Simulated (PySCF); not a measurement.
Gas-phase reaction: 2 SiHF2 + SiH4 → 2 SiH3 + SiF4

Method: PySCF energies (xtb for GFN2) plus ideal-gas RRHO corrections (1 bar). † marks an energy on the PBE0/def2-TZVP geometry and frequencies; other levels use their own. MP2 and CCSD(T) freeze the core. Open shells (unrestricted): SiHF2 (multiplicity 2), SiH3 (multiplicity 2); the rest are closed-shell singlets. GFN2 has no spin-polarisation term. B3LYP is the form with VWN-RPA correlation. SiHF2: computed as isolated molecules; such fragments, hydroxides, amides, oligomers or adducts are transient or little studied in the gas. MP2 isn't extrapolated to the basis-set limit; its ΔH°(298 K) is -83.3 kJ in def2-SVP and -72.6 kJ in def2-TZVPP. CCSD(T) isn't extrapolated to the basis-set limit; its ΔH°(298 K) is -86.1 kJ in def2-SVP and -80.5 kJ in def2-TZVPP. The harmonic model lacks anharmonicity and excited electronic states, which grow with temperature; levels with a mode under 35 cm⁻¹ are left out.

| level | ΔE electronic, kJ | ΔH°(298 K), kJ | ΔS°(298 K), J/K | ΔG°(2500 K), kJ |
|---|---|---|---|---|
| B3LYP/def2-TZVP† | -50 | -54 | -31 | 11 |
| BLYP/def2-TZVP† | -36 | -40 | -31 | 24 |
| CCSD(T)/def2-SVP† | -82 | -86 | -31 | -21 |
| CCSD(T)/def2-TZVPP† | -77 | -80 | -31 | -16 |
| GFN2-xTB | 18 | 17 | -24 | 67 |
| HF/def2-TZVP† | -73 | -77 | -31 | -12 |
| MP2/def2-SVP† | -79 | -83 | -31 | -19 |
| PBE0/def2-SVP† | -65 | -69 | -31 | -4 |
| r2SCAN/def2-TZVP† | -66 | -69 | -31 | -5 |
ΔH° is lowest at CCSD(T)/def2-SVP† and highest at GFN2-xTB. No reference value is set beside these.
